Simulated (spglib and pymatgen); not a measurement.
An unreduced description of a crystal follows.

```
BaGdCuS3
1.0
    5.15379     2.21794     4.32475
   -2.58189   -12.06598    -2.33913
    6.79431     1.90234     0.63455
Ba Cu Gd S
2 2 2 6
Direct
  0.77742   0.54276   0.61173
  0.78906   0.04276   0.12337
  0.06702   0.04276   0.40133
  0.49946   0.54276   0.33377
  0.28324   0.79276   0.86755
  0.78324   0.29276   0.86755
  0.58516   0.72681   0.23542
  0.34942   0.22681   0.49968
  0.98132   0.85871   0.49968
  0.46667   0.04276   0.80098
  0.09981   0.54276   0.93412
  0.21706   0.35871   0.23542
```

### Question
Reduce this cell to its standard setting and name the space group.

### Answer
Orthorhombic, point group mmm, Pearson symbol oS24; the primitive cell holds 12 atoms. Sites, in one of the equivalent choices of origin:

Space group Cmcm (No. 63); a = 4.0507 Å, b = 13.5768 Å, c = 10.3702 Å, α = 90.00°, β = 90.00°, γ = 90.00°

```json
[
 {"atom": "Ba", "site": "4c", "symmetry": "m2m", "x": "0.0000", "y": "0.2558", "z": "0.2500"},
 {"atom": "Gd", "site": "4a", "symmetry": "2/m..", "x": "0.0000", "y": "0.0000", "z": "0.0000"},
 {"atom": "Cu", "site": "4c", "symmetry": "m2m", "x": "0.0000", "y": "0.5338", "z": "0.2500"},
 {"atom": "S", "site": "8f", "symmetry": "m..", "x": "0.0000", "y": "0.6321", "z": "0.0659"},
 {"atom": "S", "site": "4c", "symmetry": "m2m", "x": "0.0000", "y": "0.0666", "z": "0.7500"}
]
```

Coordinates from mp-1102297 of the Materials Project (computed, not measured). (spglib and pymatgen; tolerance 0.01 Å.)
